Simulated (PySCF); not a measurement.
Ligand exchange on a metal centre used in film growth or etching (W F-CH3). Gas-phase values, no solvent. One relaxed conformer stands for each flexible species; it need not be the lowest. In the def2 sets, heavy atoms carry core potentials. All members: neutral, multiplicity 1. Level: B3LYP-D3(BJ)/def2-TZVP // r2SCAN-D4/def2-SVP (PySCF), beside PBE-D3(BJ)/def2-TZVP // r2SCAN-D4/def2-SVP (PySCF) at the same geometries. B3LYP has the VWN-RPA correlation part, as in Gaussian.  Orbital energies are measured against the vacuum level.

```json
[
 {"species": "[W(F)6]", "HOMO, PBE (eV)": "-10.65", "HOMO, B3LYP-D3(BJ) (eV)": "-12.47"},
 {"species": "[W(F)5(CH3)]", "HOMO, PBE (eV)": "-8.26", "HOMO, B3LYP-D3(BJ) (eV)": "withheld"},
 {"species": "[W(F)4(CH3)2]", "HOMO, PBE (eV)": "-7.24", "HOMO, B3LYP-D3(BJ) (eV)": "-8.49"},
 {"species": "[W(F)3(CH3)3]", "HOMO, PBE (eV)": "-6.91", "HOMO, B3LYP-D3(BJ) (eV)": "-8.07"},
 {"species": "[W(F)2(CH3)4]", "HOMO, PBE (eV)": "-6.73", "HOMO, B3LYP-D3(BJ) (eV)": "-7.83"},
 {"species": "[W(F)(CH3)5]", "HOMO, PBE (eV)": "-6.22", "HOMO, B3LYP-D3(BJ) (eV)": "-7.24"},
 {"species": "[W(CH3)6]", "HOMO, PBE (eV)": "-5.82", "HOMO, B3LYP-D3(BJ) (eV)": "-6.80"}
]
```

Task: Fit y = a + b·x, y being the HOMO at the first level, to the 6 complete rows by least squares, with x = the PBE value in eV. Give a, b and the rms residual, and predict the withheld value.

Result: Means of the 6 rows: x̄ = -7.2617, ȳ = -8.4833 eV. Σ(x − x̄)² = 15.051 and Σ(x − x̄)(y − ȳ) = 17.723, so b = 1.178 and a = ȳ − b·x̄ = 0.071 eV. The rms residual is 0.019 eV. At x = -8.26 the line gives -9.66 eV. The run for [W(F)5(CH3)] gave -9.61 eV, so the line is off by 0.05 eV, more than twice the rms residual.

Codes: PySCF.
